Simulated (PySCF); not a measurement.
Level of theory: ωB97X-D3(BJ)/def2-TZVP // B3LYP-D3(BJ)/def2-TZVP in PySCF. Gas-phase values, no solvent. 

Reference species (SMILES): `FC(F)F` (neutral, multiplicity 1).

```json
{
 "HOMO–LUMO gap": "17.87 eV",
 "dipole_moment": "1.61 D",
 "HOMO": "-14.02 eV"
}
```

Changed species: `FC(F)(F)I` (X = iodo; the reference has X = H).

Task: Predict the effect on the HOMO–LUMO gap, dipole moment and HOMO.

Result: the HOMO–LUMO gap falls by 7.04 eV, to 10.83 eV; the dipole moment drops by 0.72 D, to 0.89 D; the HOMO rises by 3.35 eV, to -10.67 eV.
